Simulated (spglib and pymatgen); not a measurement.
Space group Cmmm (No. 65); a = 6.4727 Å, b = 6.6977 Å, c = 3.0751 Å, α = 90.00°, β = 90.00°, γ = 90.00°

| atom | site | symmetry | x | y | z |
|---|---|---|---|---|---|
| Fe | 2c | mmm | 0.0000 | 0.5000 | 0.5000 |
| Sb | 2a | mmm | 0.0000 | 0.0000 | 0.0000 |
| O | 4g | 2mm | 0.3026 | 0.0000 | 0.0000 |
| O | 4j | m2m | 0.5000 | 0.3071 | 0.5000 |

Problem. List all atoms of the conventional cell.

Solution. 12 atoms, in fractional coordinates:

```json
[
 {"atom": "Fe", "x": "0.0000", "y": "0.5000", "z": "0.5000"},
 {"atom": "Fe", "x": "0.5000", "y": "0.0000", "z": "0.5000"},
 {"atom": "Sb", "x": "0.0000", "y": "0.0000", "z": "0.0000"},
 {"atom": "Sb", "x": "0.5000", "y": "0.5000", "z": "0.0000"},
 {"atom": "O", "x": "0.1974", "y": "0.5000", "z": "0.0000"},
 {"atom": "O", "x": "0.3026", "y": "0.0000", "z": "0.0000"},
 {"atom": "O", "x": "0.6974", "y": "0.0000", "z": "0.0000"},
 {"atom": "O", "x": "0.8026", "y": "0.5000", "z": "0.0000"},
 {"atom": "O", "x": "0.0000", "y": "0.1929", "z": "0.5000"},
 {"atom": "O", "x": "0.0000", "y": "0.8071", "z": "0.5000"},
 {"atom": "O", "x": "0.5000", "y": "0.3071", "z": "0.5000"},
 {"atom": "O", "x": "0.5000", "y": "0.6929", "z": "0.5000"}
]
```

The structure is the DFT-relaxed one (GGA, GGA+U or r2SCAN) of Materials Project entry mp-674490. By spglib and pymatgen, symprec 0.01 Å.
